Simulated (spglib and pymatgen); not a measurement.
Space group C2/m (No. 12); a = 10.4054 Å, b = 4.2690 Å, c = 10.2234 Å, α = γ = 90.00°, β = 117.03°

| atom | site | symmetry | x | y | z |
|---|---|---|---|---|---|
| Ho | 4i | m | 0.1884 | 0.0000 | 0.1170 |
| Ho | 4i | m | 0.0105 | 0.0000 | 0.3318 |
| Ge | 4i | m | 0.4792 | 0.0000 | 0.1158 |
| Ge | 4i | m | 0.3558 | 0.0000 | 0.4415 |
| Rh | 4i | m | 0.2719 | 0.0000 | 0.6587 |

Task: Which lines does a powder of this crystal give with neutron radiation (λ = 1.5401 Å)?

Result: Simulated powder pattern, neutron, λ = 1.5401 Å (kinematic, ideal powder, no thermal factors, coherent scattering alone; the 30 strongest lines at most, above 1 %, up to 2θ = 90°):

```csv
2θ (°),d (Å),I/Imax (%),hkl
33.03,2.709,47,(112)
33.42,2.678,41,(-3 1 1)
33.83,2.647,89,(-1 1 3)
33.89,2.642,14,(-3 1 2)
34.50,2.596,43,(-4 0 2)
37.16,2.416,48,(-3 1 3)
39.54,2.277,29,(004)
40.70,2.214,100,(311)
41.01,2.199,25,(-4 0 4)
42.29,2.134,75,(020)
42.68,2.116,15,(-3 1 4)
44.36,2.040,14,(-2 0 5)
55.19,1.662,15,(-4 0 6)
55.68,1.649,38,(-4 2 2)
59.28,1.557,30,(024)
60.37,1.531,26,(-4 2 4)
62.96,1.475,16,(-2 2 5)
66.55,1.404,52,(-7 1 3)
67.53,1.386,15,(025)
70.75,1.330,33,(116)
71.91,1.311,21,(-4 2 6)
71.93,1.311,26,(-1 3 3)
73.96,1.280,16,(-3 3 3)
75.95,1.251,17,(620)
76.26,1.247,38,(331)
76.29,1.247,14,(423)
78.35,1.219,44,(-3 1 8)
79.43,1.205,23,(-7 1 7)
81.09,1.185,16,(711)
88.70,1.102,14,(712)
```

The structure is the DFT-relaxed one (GGA, GGA+U or r2SCAN) of Materials Project entry mp-10308. Worked out with spglib and pymatgen to 0.01 Å.
